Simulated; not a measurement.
# How many bands does the GW gap of MoP2SeS (van der Waals superlattice) (P3m1) need?

How do accuracy and time trade against each other in G0W0 on MoP2SeS (van der Waals superlattice) (P3m1)?

Method: G0W0 on PBE, plane waves, PAW; PAW set soft_1.

The structure was built from a prototype and need not be the compound's stable phase.

## (1) Set-up

The structure is trigonal, space group P3m1 (No. 156). The conventional cell has a = 3.225 Å, b = 3.225 Å, c = 11.130 Å, α = 90.00°, β = 90.00°, γ = 120.00°. Mo has 3 S at 2.41 Å and 3 Se at 2.53 Å nearest. Nearest to S lie 3 Mo at 2.41 Å. Nearest to Se lie 3 Mo at 2.53 Å. Nearest to P lie 3 P at 2.24 Å. P has 3 P at 2.24 Å nearest. Farther neighbours and most contacts between anions are not listed.

The structure was relaxed with PBE-D3(BJ). The runs that relaxed it are not among those shown.

## (2) 105 empty bands, screening to 60 eV

G0W0 replaces the xc potential by the self-energy, built once from these orbitals. Only a window of levels is corrected, while the sums run over the empty bands that the input names. This step takes PAW set soft_1 files.

Contents of input.yaml:

```yaml
crystal:
  lattice:
    - [3.2245723348, 0.0, 0.0]
    - [-1.6122861674, 2.7925615582, 0.0]
    - [0.0, 0.0, 11.1299466039]
  atoms:
    - { symbol: Mo, position: [0.3333333333, 0.6666666667, 0.3168091906] }
    - { symbol: S, position: [0.6666666667, 0.3333333333, 0.4543333109] }
    - { symbol: Se, position: [0.6666666667, 0.3333333333, 0.1635179818] }
    - { symbol: P, position: [0.6666666667, 0.3333333333, 0.8299662932] }
    - { symbol: P, position: [0.3333333333, 0.6666666667, 0.7176136603] }
kpoints:
  mp_grid: { grid: [9, 9, 2] }
hamiltonian:
  xc: pbe
  pseudopotentials: { kind: paw, paw: { folder: soft_1 } }
scf:
  occupations: { method: fixed }
gw:
  n_empty_bands: 105
  ecut_chi: 60
  qp_bands: [v2, c2]
  qp_kpoints: band_edges
  screening: { model: contour_deformation }
```

Run with:

```bash
$ dft run input.yaml --threads 3 --pin off --max-ram 92160MiB --backend cuda --events-out ev --progress --plain --runs-dir out --devices 1 --max-vram 13GiB
```

Numbers of over 12 decimals in the logs are rounded to 6 here.

The program printed:

```text
GPUs: using 1 of 1 available (devices: 1).
Engine: dft, x86_64-unknown-linux-gnu
Pseudopotentials: kind: paw
Pseudopotential: Mo, paw, valence charge 14, recommended cutoff 420 eV (normal), soft_1/Mo.paw
Pseudopotential: S, paw, valence charge 6, recommended cutoff 420 eV (normal), soft_1/S.paw
Pseudopotential: Se, paw, valence charge 16, recommended cutoff 420 eV (normal), soft_1/Se.paw
Pseudopotential: P, paw, valence charge 5, recommended cutoff 420 eV (normal), soft_1/P.paw
Functional definition: PBE
  parameter kappa = 0.804
  parameter beta = 0.066725
  exchange = pbe_x(kappa = kappa, mu = beta*pi^2/3)
  correlation = pbe_c(beta = beta)
device memory: the entry about to start is reckoned to put 1.1 GiB on a device that reports 18.8 GiB free (of which the cap on the GPU budget leaves the run 13.0 GiB)
GPU FFT provider: cuFFT
GPU libraries: cuBLAS 13.8.2, cuFFT 12.4.0, cuSOLVER 12.3.4
Crystal: 5 atoms, lattice volume = 100.223 Å³
Basis set: ecut = 420 eV, 1993 PW (Γ)
Bands: 28, of which v1, the nominal top of the filled ones, is band 23 counted from 1 (22 counted from 0)
Symmetry: 6 space group operations
Space group: P3m1 (ITA 156), of the structure as read, at distance tolerance 4.6e-5 Å
k-points: 24 of 162 (time reversal used)
Non-local potential: Mo, projectors of the file, l = 0: 3, l = 1: 2, l = 2: 2, l = 3: 1
Non-local potential: S, projectors of the file, l = 0: 2, l = 1: 2, l = 2: 1
Non-local potential: Se, projectors of the file, l = 0: 2, l = 1: 2, l = 2: 3, l = 3: 1
Non-local potential: P, projectors of the file, l = 0: 2, l = 1: 2, l = 2: 1
PAW form: soft (Blöchl's): semilocal exchange-correlation on the pseudo side does not see the compensation charge
PAW one-centre angular grid: Mo, 590 points (default); XC on 64 Gauss nodes
PAW one-centre angular grid: S, 110 points (default); XC on 64 Gauss nodes
PAW one-centre angular grid: Se, 590 points (default); XC on 64 Gauss nodes
PAW one-centre angular grid: P, 110 points (default); XC on 64 Gauss nodes
Initial density: superposition of atomic densities (chi_scale 0.1, normalization cell), built separately for each of the 2 bonded fragments (scf.initial_density.interfragment_charge_transfer: auto; true builds it for the cell as a whole; a typed value also counts as a typed key of the start: scf.initial_density.chi_scale says what that changes, if anything)
Initial wavefunctions: pseudopotential atomic-orbital guess
GPU buffer pool allocated for 43200 grid points (all kernels)
GPU transforms: local potential and band sums: pruned to the plane-wave sphere, on 24×24×75
Functional: x = pbe(κ = 0.804, μ = 0.219515), c = pbe(β = 0.066725)
SCF iter   1: F=—  HF=-12841.753598 eV  |F-HF|=—  |Δ(HF+E_count)|=         —  Δρ=4.44e-2  dr2=4.66e0  ethr=3.10e-3  ⟨swp⟩=5.0  Hψ=2819  notcnv=0  defer=56
preconditioner: auto → Resta (q_TF=auto, 2.396 Å⁻¹)  ε∞=6.8  [insulator: Δε(μ)=0.403 eV  Ē_g=8.162 eV  n_scr=26 (ndim 8)  ℏωp=19.6 eV  f_vac=0.034  ε∞_Penn≈6.8]
SCF iter   2: F=—  HF=-12840.976570 eV  |F-HF|=—  |Δ(HF+E_count)|=   7.77e-1  Δρ=2.42e-2  dr2=9.84e-1  ethr=3.10e-3  ⟨swp⟩=2.6  Hψ=1170  notcnv=0  defer=58
SCF iter   3: F=—  HF=-12840.758167 eV  |F-HF|=—  |Δ(HF+E_count)|=   2.18e-1  Δρ=7.94e-3  dr2=1.50e-1  ethr=2.14e-3  ⟨swp⟩=2.2  Hψ=1130  notcnv=0  defer=56
SCF iter   4: F=—  HF=-12840.737716 eV  |F-HF|=—  |Δ(HF+E_count)|=   2.05e-2  Δρ=2.35e-3  dr2=1.14e-2  ethr=3.26e-4  ⟨swp⟩=2.6  Hψ=950  notcnv=0  defer=71
SCF iter   5: F=—  HF=-12840.738954 eV  |F-HF|=—  |Δ(HF+E_count)|=   1.24e-3  Δρ=7.71e-4  dr2=1.20e-3  ethr=2.47e-5  ⟨swp⟩=2.9  Hψ=1179  notcnv=0  defer=72
SCF iter   6: F=—  HF=-12840.739582 eV  |F-HF|=—  |Δ(HF+E_count)|=   6.28e-4  Δρ=3.30e-4  dr2=1.69e-4  ethr=2.61e-6  ⟨swp⟩=2.0  Hψ=1444  notcnv=0  defer=70
SCF iter   7: F=—  HF=-12840.739781 eV  |F-HF|=—  |Δ(HF+E_count)|=   1.98e-4  Δρ=1.68e-4  dr2=5.50e-5  ethr=3.68e-7  ⟨swp⟩=2.0  Hψ=1203  notcnv=0  defer=69
SCF iter   8: F=—  HF=-12840.739798 eV  |F-HF|=—  |Δ(HF+E_count)|=   1.77e-5  Δρ=1.08e-4  dr2=3.27e-5  ethr=1.20e-7  ⟨swp⟩=2.0  Hψ=1200  notcnv=0  defer=68
SCF iter   9: F=—  HF=-12840.739802 eV  |F-HF|=—  |Δ(HF+E_count)|=   3.57e-6  Δρ=3.47e-5  dr2=2.79e-6  ethr=7.10e-8  ⟨swp⟩=2.0  Hψ=818  notcnv=0  defer=68
SCF iter  10: F=—  HF=-12840.739805 eV  |F-HF|=—  |Δ(HF+E_count)|=   2.73e-6  Δρ=1.62e-5  dr2=6.93e-7  ethr=6.07e-9  ⟨swp⟩=2.0  Hψ=906  notcnv=0  defer=68
SCF iter  11: F=-12840.739805 eV  HF=-12840.739805 eV  |F-HF|=1.07e-8  |Δ(HF+E_count)|=   5.36e-7  Δρ=4.46e-6  dr2=4.07e-8  ethr=2.17e-10  ⟨swp⟩=10.0  Hψ=3592  notcnv=0
SCF 1 converged in 11 iterations: F = -12840.739805 eV  dr2 = 4.07e-8
  greatest PAW one-centre occupation: 1.000 electrons in one spin orbital (limit 2), on the Se atom at site 2 (counted from 0), in its partial waves of l = 2
device memory: the entry about to start is reckoned to put 1.1 GiB (of the 1.2 GiB reckoned in all, the device holds 0.1 GiB already) on a device that reports 18.7 GiB free (of which the cap on the GPU budget leaves the run 12.9 GiB)
NSCF: frozen V_eff on 24 k-points, pencils in batches of 32, up to order 112
the band table was solved once the SCF had ended and its energy, with any forces and stress, was formed, with the checks that follow a solve (3043 applications of the Hamiltonian). They found nothing against the state; the energy, forces and stress were not computed again (output.eigenvalues in the input reference)
device memory: the entry about to start is reckoned to put 4.1 GiB on a device that reports 18.8 GiB free (of which the cap on the GPU budget leaves the run 13.0 GiB)
NSCF: frozen V_eff on 24 k-points
G₀W₀ screening: q 1/24
[... further progress lines ...]
device memory: the entry about to start is reckoned to put 0.5 GiB on a device that reports 18.7 GiB free (of which the cap on the GPU budget leaves the run 13.0 GiB)
NSCF: frozen V_eff on 1 k-points
device memory: the entry about to start is reckoned to put 0.5 GiB on a device that reports 18.7 GiB free (of which the cap on the GPU budget leaves the run 13.0 GiB)
NSCF: frozen V_eff on 1 k-points
SCF converged after 11 iterations
Free energy (F): -12840.739805 eV
Harris-Foulkes:  -12840.739805 eV  (|F-HF|=1.07e-8)
Internal energy: -12840.739805 eV  (E = F + TS)
E sigma→0 (E₀):  -12840.739805 eV
Fermi energy:    9.238085 eV
--- Per-component energies (eV) ---
  E_band       = -559.692692
  E_kinetic    = 776.642403
  E_local      = -7988.319706  (includes V_loc(G=0)·N_el)
  E_nonlocal   = -106.035375
  E_hartree    = 3822.871320
  E_xc         = -496.342936
  E_vxc        = -515.302028  (∫ρ·V_xc dr)
  E_paw        = -7066.548646  (= ΣΔE_a)
  E_vpaw       = -372.424352  (= ΣTr[D̂ρ^β])
  E_aug_tail   = -0.000328  (compensation charges beyond the density's cutoff)
  E_ewald      = -1783.006539
  E_smearing   = -0.000000  (= −TS)
  E_closure    = -0.000000  (closes the sum)
  Σ components = -12840.739805   (vs F -12840.739805, Δ=0.00e0)
--- Band table (eV; the first three rows and the last of 24) ---
  k-point 0: bands = [... 19 lower, 7.3662, 8.1200, 8.1200, 9.2381, 11.3501, 11.3501, 11.7332, 11.7332, ... 1 higher]
  k-point 1: bands = [... 19 lower, 8.1208, 8.1208, 8.1345, 9.0141, 11.3512, 11.3512, 11.7256, 11.7256, ... 1 higher]
  k-point 2: bands = [... 19 lower, 7.3065, 7.5439, 7.6777, 8.9966, 11.0846, 11.2838, 11.3915, 11.6564, ... 1 higher]
  k-point 23: bands = [... 19 lower, 6.2650, 6.3878, 6.4156, 8.4957, 10.0147, 10.1715, 11.2915, 11.9074, ... 1 higher]
--- G₀W₀: contour deformation, 7 samples at zero and on the imaginary axis and 2 off it, 162 q-points, 105 empty bands' worth ---
  eigenvalues of the whole cell's RPA ε∞ on this k-mesh (on a slab, of 1 + 4πα/V) = 6.2092, 14.3055, 14.3055; static W/v taken at q = 0 is 0.091815
  bands read: the sum over 128 bands ends inside a degenerate multiplet in 1 slot, whose members it reads at an even weight; the widest, k=1: bands 128 to 129 (counted from 1) at 1/2 each
  gw.qp_kpoints: band_edges: 18 of 24 stored k-points solved, in 2 passes; an edge of the gap read off the rows below is read off those points alone
    valence top: of the k-points left out ik 10 came nearest to being solved in a further pass, in band 23 (counted from 1, as in the quasiparticle table): it holds the edge there only if its correction is more favourable than any solved in that band by at least 0.553 eV; those differ by 0.486 eV
    conduction bottom: of the k-points left out ik 4 came nearest to being solved in a further pass, in band 24 (counted from 1, as in the quasiparticle table): it holds the edge there only if its correction is more favourable than any solved in that band by at least 0.599 eV; those differ by 0.366 eV
    ik  band        ε_KS         Σx   Σc(E_QP)       V_xc       Z   E_QP_lin       E_QP  E_QP is
     0    22      8.1200   -16.6841     1.5031   -15.2228  0.7651     8.1618     8.1619  root
     0    23      9.2381   -18.2836     1.0211   -17.5079  0.7450     9.4829     9.4834  root
     0    24     11.3501   -13.8797    -3.8534   -18.4935  0.7368    12.1255    12.1104  root
     0    25     11.3501   -13.8797    -3.8534   -18.4935  0.7368    12.1255    12.1104  root
     1    22      8.1345   -17.8590     1.5599   -16.4280  0.7376     8.2631     8.2634  root
     1    23      9.0141   -17.3285     1.3695   -16.0511  0.7492     9.1061     9.1062  root
     1    24     11.3512   -13.8857    -3.8512   -18.4972  0.7368    12.1266    12.1115  root
     1    25     11.3512   -13.8857    -3.8512   -18.4972  0.7368    12.1266    12.1115  root
     2    22      7.6777   -16.5838     1.6172   -14.9807  0.7614     7.6918     7.6918  root
     2    23      8.9966   -18.2459     1.1507   -17.3247  0.7447     9.2255     9.2261  root
     2    24     11.0846   -13.7739    -3.7701   -18.2948  0.7472    11.8488    11.8353  root
     2    25     11.2838   -13.8366    -3.8369   -18.3805  0.7303    12.0061    11.9908  root
     3    22      8.1593   -18.2870     1.4795   -16.9984  0.7377     8.3498     8.3503  root
     3    23      8.9169   -17.3294     1.5050   -15.8925  0.7499     8.9850     8.9851  root
     3    24     11.0741   -13.6061    -3.6742   -17.9798  0.7438    11.7864    11.7736  root
     3    25     11.2299   -13.7587    -3.9072   -18.4119  0.7378    11.9903    11.9759  root
     5    22      7.9131   -19.0335     1.4985   -17.8385  0.7307     8.2148     8.2166  root
     5    23      8.4761   -16.6122     1.6764   -14.8873  0.7484     8.4276     8.4276  root
     5    24     10.4713   -12.4961    -3.6419   -16.7945  0.7512    11.1362    11.1277  root
     5    25     10.6965   -10.3907    -3.7950   -14.8161  0.7572    11.3347    11.3269  root
     6    22      7.4678   -19.2502     2.0848   -17.3351  0.7403     7.6369     7.6375  root
     6    23      7.8715   -16.4350     1.7328   -14.6420  0.7407     7.8113     7.8114  root
     6    24      9.9308    -9.4761    -3.5339   -13.5319  0.7688    10.4565    10.4527  root
     6    25     10.6960   -15.3623    -3.8281   -20.0126  0.7309    11.5356    11.5181  root
[...]
22    22      6.8191   -18.4749     2.4835   -16.0007  0.7238     6.8284     6.8284  root
    22    23      8.5152   -18.9711     0.7567   -18.6263  0.7393     8.9252     8.9270  root
    22    24      9.8660    -7.8225    -3.4727   -11.6896  0.7698    10.2625    10.2603  root
    22    25     10.1697   -16.1048    -3.4883   -20.4358  0.7344    11.0265    11.0124  root
    23    22      6.4156   -16.6379     2.5203   -13.9689  0.7204     6.2665     6.2670  root
    23    23      8.4957   -18.7663     0.7385   -18.4292  0.7398     8.8954     8.8972  root
    23    24     10.0147    -7.8034    -3.4969   -11.7109  0.7674    10.4278    10.4253  root
    23    25     10.1715   -16.0958    -3.4880   -20.4258  0.7345    11.0276    11.0136  root
```

Run time: 39 s. Hardware: 1 × NVIDIA H100 80GB HBM3 (shared by 6 runs) with 3 threads of AMD EPYC 7R13 (Zen 3), shared host; peak memory 1.3 GiB; 64 s of CPU time.

Numbers from this step:

* bands summed: 128
* RPA ε∞ on this mesh (eigenvalues): 6.209, 14.31, 14.31
* plane waves in the screening matrix: 99
* q-points in the mesh: 162
* G0W0 gap on the mesh: 0.7769 eV
* k of the valence top: 0, 0, 0
* k of the conduction bottom: 0.3333, 0.3333, 0
* starting gap on the mesh: 0.6279 eV
* Z at the valence top: 0.7450
* Z at the conduction bottom: 0.7698
* least direct G0W0 gap on the computed points: 1.333 eV

The gap on the mesh goes from 0.63 eV to 0.78 eV, a correction of +0.15 eV. Between the two edge states, bare exchange in place of the xc potential would open the gap by 4.64 eV, and correlation takes back 4.49 eV.

## (3) 418 empty bands, screening to 150 eV

Bands and screening cutoff are moved together, since each hides the error of the other.

Changes to input.yaml since step 2:

```diff
@@ -19,4 +19,4 @@
 gw:
-  n_empty_bands: 105
-  ecut_chi: 60
+  n_empty_bands: 418
+  ecut_chi: 150.0
   qp_bands: [v2, c2]
```

The program printed:

```text
GPUs: using 1 of 1 available (devices: 1).
[...]
GPU FFT provider: cuFFT
GPU libraries: cuBLAS 13.8.2, cuFFT 12.4.0, cuSOLVER 12.3.4
Crystal: 5 atoms, lattice volume = 100.223 Å³
Basis set: ecut = 420 eV, 1993 PW (Γ)
Bands: 28, of which v1, the nominal top of the filled ones, is band 23 counted from 1 (22 counted from 0)
[... 1 set-up line left out ...]
[...]
k-points: 24 of 162 (time reversal used)
[...]
GPU buffer pool allocated for 43200 grid points (all kernels)
[...]
SCF iter   1: F=—  HF=-12841.753598 eV  |F-HF|=—  |Δ(HF+E_count)|=         —  Δρ=4.44e-2  dr2=4.66e0  ethr=3.10e-3  ⟨swp⟩=5.0  Hψ=2819  notcnv=0  defer=56
[...]
SCF iter  11: F=-12840.739805 eV  HF=-12840.739805 eV  |F-HF|=1.07e-8  |Δ(HF+E_count)|=   5.36e-7  Δρ=4.46e-6  dr2=4.07e-8  ethr=2.17e-10  ⟨swp⟩=10.0  Hψ=3592  notcnv=0
SCF 1 converged in 11 iterations: F = -12840.739805 eV  dr2 = 4.07e-8
[...]
NSCF: frozen V_eff on 24 k-points, pencils in batches of 32, up to order 112
[...]
NSCF: frozen V_eff on 24 k-points
G₀W₀ screening: q 1/24
[... further progress lines ...]
[...]
SCF converged after 11 iterations
Free energy (F): -12840.739805 eV
[...]
Internal energy: -12840.739805 eV  (E = F + TS)
E sigma→0 (E₀):  -12840.739805 eV
Fermi energy:    9.238085 eV
[...]
--- Band table (eV; the first three rows and the last of 24) ---
  k-point 0: bands = [... 19 lower, 7.3662, 8.1200, 8.1200, 9.2381, 11.3501, 11.3501, 11.7332, 11.7332, ... 1 higher]
  k-point 1: bands = [... 19 lower, 8.1208, 8.1208, 8.1345, 9.0141, 11.3512, 11.3512, 11.7256, 11.7256, ... 1 higher]
  k-point 2: bands = [... 19 lower, 7.3065, 7.5439, 7.6777, 8.9966, 11.0846, 11.2838, 11.3915, 11.6564, ... 1 higher]
  k-point 23: bands = [... 19 lower, 6.2650, 6.3878, 6.4156, 8.4957, 10.0147, 10.1715, 11.2915, 11.9074, ... 1 higher]
[...]
0    22      8.1200   -16.6841     0.9647   -15.2228  0.7592     7.6202     7.6235  root
     0    23      9.2381   -18.2836     0.5304   -17.5079  0.7367     8.9921     8.9927  root
     0    24     11.3501   -13.8797    -4.3390   -18.4935  0.7294    11.6266    11.6249  root
     0    25     11.3501   -13.8797    -4.3390   -18.4935  0.7294    11.6266    11.6249  root
     1    22      8.1345   -17.8590     1.1335   -16.4280  0.7308     7.8352     7.8370  root
     1    23      9.0141   -17.3285     0.8983   -16.0511  0.7420     8.6330     8.6350  root
     1    24     11.3512   -13.8857    -4.3368   -18.4972  0.7293    11.6275    11.6258  root
     1    25     11.3512   -13.8857    -4.3368   -18.4972  0.7293    11.6275    11.6258  root
[...]
23    22      6.4156   -16.6379     2.1254   -13.9689  0.7157     5.8659     5.8721  root
    23    23      8.4957   -18.7663     0.2893   -18.4292  0.7325     8.4479     8.4479  root
    23    24     10.0147    -7.8034    -3.7939   -11.7109  0.7639    10.1284    10.1282  root
    23    25     10.1715   -16.0958    -3.9626   -20.4258  0.7241    10.5413    10.5390  root
```

Run time: 1.7 min. Hardware: 1 × NVIDIA H100 80GB HBM3 (shared by 6 runs) with 3 threads; peak memory 2.4 GiB.

This step gave:

- bands summed: 441
- RPA ε∞ on this mesh (eigenvalues): 6.176, 13.84, 13.84
- plane waves in the screening matrix: 425
- q-points in the mesh: 162
- G0W0 gap on the mesh: 0.9799 eV
- k of the valence top: 0, 0, 0
- k of the conduction bottom: 0.3333, 0.3333, 0
- starting gap on the mesh: 0.6279 eV
- Z at the valence top: 0.7367
- Z at the conduction bottom: 0.7664
- least direct G0W0 gap on the computed points: 1.501 eV

Against the run with 9×9×2 mesh, 105 empty bands, screening to 60 eV, PAW set soft_1 files, the gap moves by +0.20 eV.

## (4) Side by side

Times are wall times on 1 × NVIDIA H100 80GB HBM3 (shared by 6 runs) with 3 threads of AMD EPYC 7R13 (Zen 3), shared host, good to a factor of about two.

```csv
mesh,files,frequency,bands summed,cutoff (eV),start (eV),G0W0 (eV),time,host memory (GiB)
9×9×2,PAW set soft_1,contour deformation,128,60,0.628,0.777,39 s,1.3
9×9×2,PAW set soft_1,contour deformation,441,150,0.628,0.980,1.7 min,2.4
```

The parts of the quasiparticle energy at the two band edges (eV; QP = start + Σx + Σc − Vxc):

```csv
run,edge,start,Σx,Σc,Vxc,Z,QP
128 bands,valence top,9.24,-18.28,1.02,-17.51,0.74,9.48
128 bands,conduction bottom,9.87,-7.82,-3.47,-11.69,0.77,10.26
441 bands,valence top,9.24,-18.28,0.53,-17.51,0.74,8.99
441 bands,conduction bottom,9.87,-7.82,-3.76,-11.69,0.77,9.97
```

## (5) What came out

| Item | Value |
| --- | --- |
| 128 bands, 60 eV | 0.777 eV |
| 441 bands, 150 eV | 0.980 eV |
| estimated limit in bands and cutoff | 1.06 eV |
| mesh and start | 9×9×2, PBE |

**Reading.** A line in one over the bands through the two rungs gives 1.06 eV, +0.08 eV from the top rung; with two points alone it is an unchecked estimate. The rungs stand 0.29 eV (128 bands) and 0.08 eV (441 bands) from it. From 128 to 441 bands the gap moves by +0.20 eV while the time grows 2.6-fold. Σc changes by −0.49 eV at the valence top and −0.29 eV at the conduction bottom, so the levels themselves move more than the gap between them. The 9×9×2 mesh is coarse for this cell (its supercell is 22 Å along the shortest edge). The RPA ε∞ on it, from the PBE start, is 6.18 and 13.84; such meshes misread the long-range screening, most where the gap is narrow. The many-body steps are scalar-relativistic: spin-orbit coupling is not in them.

[Paths, hosts, dates, memory and timing lines, banners, echoed tables and standing remarks are left out of the program output.]

[Logs are printed without paths, hosts, clocks, repeated set-up lines and the standing remarks that a program may print on its own settings, such as how far it seeks lower states.]

[Runs of the session that timed out or met a known fault of the program may be left out.]

[Cells called generated may have been cut or substituted from an entry of the Crystallography Open Database or the Materials Project.]

[Hosts, paths, dates, database ids (printed as entryN), source tags and the programs' standing remarks are cut or masked in the printed files.]
